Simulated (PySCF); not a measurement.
Gas-phase reaction: Sn2O2 + 3 F2O = 2 SnF3 + 5 O

Computed with PySCF and rigid-rotor harmonic-oscillator thermochemistry at 1 bar. † marks an energy on the PBE0/def2-TZVP geometry and frequencies; other levels use their own. CCSD(T) freezes the core. Open shells (unrestricted): SnF3 (multiplicity 2), O (multiplicity 3); the rest are closed-shell singlets. Spin-orbit splitting is ignored; it lowers the true energy and changes the entropy of O. Sn: scalar-relativistic def2 core potential, no spin-orbit coupling. Sn2O2, SnF3: computed as isolated molecules; such fragments, hydroxides, amides, oligomers or adducts are transient or little studied in the gas. CCSD(T) isn't extrapolated to the basis-set limit. Warning, large T1 diagnostic: Sn2O2 (CCSD(T)/def2-TZVPP†).

PBE0/def2-SVP† gives ΔH°(298 K) = 69 kJ.

Task: What do BLYP/def2-TZVP†, PBE0/def2-TZVP, CCSD(T)/def2-TZVPP† give?

Result: BLYP/def2-TZVP†: 231 kJ; PBE0/def2-TZVP: 23 kJ; CCSD(T)/def2-TZVPP†: -42 kJ. For scale, ΔH°(298 K) is 69 kJ at this level, 46 kJ at ωB97M-V/def2-TZVP†, and runs from -1372 to 756 kJ over the 17 levels computed.
